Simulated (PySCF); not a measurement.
Gas-phase reaction: 2 SiH2 + O2 ⇌ 2 H2SiO

Energies from PySCF, thermal terms from the rigid-rotor harmonic-oscillator model, ideal gas at 1 bar. † marks an energy on the PBE0/def2-TZVP geometry and frequencies; other levels use their own. MP2 freezes the core. 6-31G* has spherical d functions here. Open shells (unrestricted): O2 (multiplicity 3); the rest are closed-shell singlets. B3LYP is the form with VWN-RPA correlation. H2SiO: computed as isolated molecules; such fragments, hydroxides, amides, oligomers or adducts are transient or little studied in the gas. MP2 isn't extrapolated to the basis-set limit; its ΔH°(298 K) is -691.8 kJ in def2-SVP and -788.9 kJ in def2-TZVPP. The harmonic model lacks anharmonicity and excited electronic states, which grow with temperature; levels with a mode under 35 cm⁻¹ are left out.

```
level               ΔE electronic, kJ  ΔH°(298 K), kJ  ΔS°(298 K), J/K  ΔG°(1000 K), kJ
------------------  -----------------  --------------  ---------------  ---------------
B3LYP/def2-TZVP†                 -710            -692             -150             -541
HF/6-31G*                        -556            -535             -151             -381
MP2/def2-SVP†                    -710            -692             -150             -540
PBE0/def2-QZVP†                  -711            -693             -150             -541
PBE0/def2-TZVP                   -702            -684             -150             -532
LDA/def2-TZVP†                   -772            -754             -150             -603
ωB97X-V/def2-TZVP†               -713            -695             -150             -544
```
ΔH° is lowest at LDA/def2-TZVP† and highest at HF/6-31G*. No reference value is set beside these.
